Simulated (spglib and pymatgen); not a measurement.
```cif
data_CuF6Mo
_chemical_formula_sum 'Cu1 Mo1 F6'
_space_group_name_H-M_alt 'P-1'
_space_group_IT_number 2
_space_group_name_Hall '-P 1'
_cell_length_a 4.91990
_cell_length_b 5.03419
_cell_length_c 5.43809
_cell_angle_alpha 63.197
_cell_angle_beta 89.098
_cell_angle_gamma 61.281
loop_
_space_group_symop_operation_xyz
  'x, y, z'
  '-x, -y, -z'
loop_
_atom_site_label
_atom_site_type_symbol
_atom_site_symmetry_multiplicity
_atom_site_Wyckoff_symbol
_atom_site_fract_x
_atom_site_fract_y
_atom_site_fract_z
_atom_site_occupancy
Cu1 Cu 1 a 0.00000 0.00000 0.00000 1
Mo1 Mo 1 f 0.50000 0.00000 0.50000 1
F1 F 2 i 0.24328 0.14925 0.75029 1
F2 F 2 i 0.41922 0.46194 0.26455 1
F3 F 2 i 0.12026 0.12914 0.26093 1
```

Problem. Describe the stacking of atomic layers parallel to (011) and the surface mesh of an ideal cut.

Solution. Surface mesh 4.920 Å × 5.498 Å, angle 115.1°, area 24.49 Å². The stacking repeats (up to a lateral shift) every 4.160 Å. Layers (atoms within 0.1 Å grouped), per mesh:

| layer | height (Å) | atoms | formal charge | gap to next (Å) |
|---|---|---|---|---|
| 1 | 0.00 | F | -1 | 0.48 |
| 2 | 0.48 | F | -1 | 0.46 |
| 3 | 0.94 | Mo | +4 | 0.46 |
| 4 | 1.40 | F | -1 | 0.48 |
| 5 | 1.88 | F | -1 | 0.72 |
| 6 | 2.60 | F | -1 | 0.42 |
| 7 | 3.02 | Cu | +2 | 0.42 |
| 8 | 3.44 | F | -1 | 0.72 |

With formal charges Cu +2, Mo +4, F -1: the layers are charged, but a repeat unit that starts at layer 6 has no dipole, Tasker type II (non-polar for that cut).

Structure: Materials Project mp-19859, relaxed with DFT. Worked out with spglib and pymatgen to 0.01 Å.
